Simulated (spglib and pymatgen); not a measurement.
Ti₃FeS₆: a form to analyse

```cif
data_Fe3S18Ti9
_chemical_formula_sum 'Ti9 Fe3 S18'
_space_group_name_H-M_alt 'R-3 :H'
_space_group_IT_number 148
_space_group_name_Hall '-R 3'
_cell_length_a 5.96675
_cell_length_b 5.96675
_cell_length_c 17.12770
_cell_angle_alpha 90.000
_cell_angle_beta 90.000
_cell_angle_gamma 120.000
loop_
_atom_site_label
_atom_site_type_symbol
_atom_site_symmetry_multiplicity
_atom_site_Wyckoff_symbol
_atom_site_fract_x
_atom_site_fract_y
_atom_site_fract_z
_atom_site_occupancy
Ti1 Ti 3 a 0.00000 0.00000 0.00000 1
Ti2 Ti 6 c 0.00000 0.00000 0.33260 1
Fe1 Fe 3 b 0.00000 0.00000 0.50000 1
S1 S 18 f 0.33532 0.00080 0.24996 1
```

Q: Compute the powder pattern for Ag Kα radiation (λ = 0.560885 Å).

A: Simulated powder pattern, Ag Kα, λ = 0.560885 Å (kinematic, ideal powder, no thermal factors, no anomalous dispersion; the 30 strongest lines at most, above 1 %, up to 2θ = 30°):

```tsv
2θ (°)	I/Imax (%)	hkl
5.63	18	(0003)
6.50	18	(1 0 -1 1)
7.27	14	(0 1 -1 2)
9.76	7.0	(1 0 -1 4)
10.79	16	(1 1 -2 0)
11.27	5.2	(0 1 -1 5)+(0006)
12.18	81	(1 1 -2 3)+(2 -1 -1 3)
12.60	3.6	(0 2 -2 1)
13.02	2.9	(2 0 -2 2)
14.57	4.9	(0 2 -2 4)+(1 0 -1 7)
15.63	100	(2 -1 -1 6)+(1 1 -2 6)
16.30	1.5	(0 1 -1 8)
16.62	3.3	(3 -1 -2 1)+(2 1 -3 1)
16.94	3.0	(1 2 -3 2)+(3 -2 -1 2)
18.16	3.8	(2 1 -3 4)+(3 -1 -2 4)
18.74	49	(3 0 -3 0)
19.03	2.3	(3 -2 -1 5)+(1 2 -3 5)
19.58	3.6	(0 3 -3 3)+(3 0 -3 3)
20.13	18	(2 -1 -1 9)+(1 1 -2 9)
21.17	1.4	(2 1 -3 7)+(3 -1 -2 7)
21.67	2.1	(2 2 -4 0)
22.41	14	(4 -2 -2 3)+(2 2 -4 3)
22.66	9.6	(0 0 0 12)+(0 2 -2 10)
24.49	24	(2 2 -4 6)+(4 -2 -2 6)
25.16	3.3	(1 1 -2 12)+(2 -1 -1 12)
25.37	1.5	(3 0 -3 9)+(0 3 -3 9)
27.64	6.5	(2 2 -4 9)+(4 -2 -2 9)
28.80	1.3	(4 1 -5 0)+(1 4 -5 0)
29.37	11	(4 1 -5 3)+(1 4 -5 3)
29.57	23	(0 3 -3 12)+(3 0 -3 12)
```

Structure: Materials Project mp-1217178, relaxed with DFT. (spglib and pymatgen; tolerance 0.01 Å.)
